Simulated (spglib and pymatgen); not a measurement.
## HoTe$_{2}$ in P4/nmm

```cif
data_Ho2Te4
_chemical_formula_sum 'Ho2 Te4'
_space_group_name_H-M_alt 'P4/nmm :1'
_space_group_IT_number 129
_space_group_name_Hall 'P 4ab 2ab -1ab'
_cell_length_a 4.42916
_cell_length_b 4.42916
_cell_length_c 8.83490
_cell_angle_alpha 90.000
_cell_angle_beta 90.000
_cell_angle_gamma 90.000
loop_
_space_group_symop_operation_xyz
  'x, y, z'
  '-y+1/2, x+1/2, z'
  '-x, -y, z'
  'y+1/2, -x+1/2, z'
  'x+1/2, -y+1/2, -z'
  '-y, -x, -z'
  '-x+1/2, y+1/2, -z'
  'y, x, -z'
  '-x+1/2, -y+1/2, -z'
  'y, -x, -z'
  'x+1/2, y+1/2, -z'
  '-y, x, -z'
  '-x, y, z'
  'y+1/2, x+1/2, z'
  'x, -y, z'
  '-y+1/2, -x+1/2, z'
loop_
_atom_site_label
_atom_site_type_symbol
_atom_site_symmetry_multiplicity
_atom_site_Wyckoff_symbol
_atom_site_fract_x
_atom_site_fract_y
_atom_site_fract_z
_atom_site_occupancy
Ho1 Ho 2 c 0.50000 0.00000 0.27088 1
Te1 Te 2 c 0.00000 0.50000 0.37216 1
Te2 Te 2 a 0.00000 0.00000 0.00000 1
```

Question: What layers does a cut along (001) meet, and what is the surface unit cell?

Answer: Surface mesh 4.429 Å × 4.429 Å, angle 90.0°, area 19.62 Å². The stacking repeats (up to a lateral shift) every 8.835 Å. Layers (atoms within 0.1 Å grouped), per mesh:

```csv
layer,height (Å),atoms,gap to next (Å)
1,0.00,Te2,2.39
2,2.39,Ho,0.89
3,3.29,Te,2.26
4,5.55,Te,0.89
5,6.44,Ho,2.39
```

Coordinates from mp-1018732 of the Materials Project (computed, not measured). (spglib and pymatgen; tolerance 0.01 Å.)
